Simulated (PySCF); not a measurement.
Gas-phase reaction: H2CSiH2 + 4 CH2CHF = (CH3)3SiH + C6H6 + 4 F

Computed with PySCF and rigid-rotor harmonic-oscillator thermochemistry at 1 bar. † marks an energy on the PBE0/def2-TZVP geometry and frequencies; other levels use their own. MP2 and CCSD(T) freeze the core. Open shells (unrestricted): F (multiplicity 2, electronic degeneracy 6); the rest are closed-shell singlets. Spin-orbit splitting is ignored; it lowers the true energy and changes the entropy of F. H2CSiH2: computed as isolated molecules; such fragments, hydroxides, amides, oligomers or adducts are transient or little studied in the gas. MP2 isn't extrapolated to the basis-set limit; its ΔH°(298 K) is 555.2 kJ in def2-SVP and 619.2 kJ in def2-TZVPP. CCSD(T) isn't extrapolated to the basis-set limit. The harmonic model lacks anharmonicity and excited electronic states, which grow with temperature; levels with a mode under 35 cm⁻¹ are left out. Internal rotation in (CH3)3SiH is treated as a harmonic vibration of one conformer, which makes the entropy rough.

```tsv
level	ΔE electronic, kJ	ΔH°(298 K), kJ	ΔS°(298 K), J/K	ΔG°(1800 K), kJ
BLYP/def2-TZVP†	745	756	-12	726
CCSD(T)/def2-SVP†	531	542	-12	512
MP2/def2-TZVPP†	609	619	-12	589
PBE/def2-TZVP†	717	728	-12	698
PBE0/def2-TZVP	577	587	-12	557
ωB97M-V/def2-TZVP†	613	624	-12	594
ωB97X-V/def2-TZVP†	596	607	-12	577
```
ΔH° is lowest at CCSD(T)/def2-SVP† and highest at BLYP/def2-TZVP†. No reference value is set beside these.
